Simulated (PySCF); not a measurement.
A structure optimised at B3LYP-D3(BJ)/def2-SVP, used in a PySCF frequency run:

```xyz
11

Nb     0.0463    -0.0279     0.0000
O     -0.3700     1.8570     0.0000
H     -1.2539     2.2450     0.0000
O      0.1086    -1.9182     0.0000
H     -0.1591    -2.8407     0.0000
O      1.0489     0.1523     1.6172
H      1.1554     1.0198     2.0306
O     -1.9011    -0.1510     0.0000
H     -2.2782    -1.0401     0.0000
O      1.0489     0.1523    -1.6172
H      1.1554     1.0198    -2.0306
```

Problem. Write its SMILES, formula and point group.

Solution. [OH][Nb]([OH])([OH])([OH])[OH], H5NbO5, Cs

Problem. What are its rotational constants (standard atomic weights)?

Solution. 2.5666, 2.2579, 2.1348 GHz
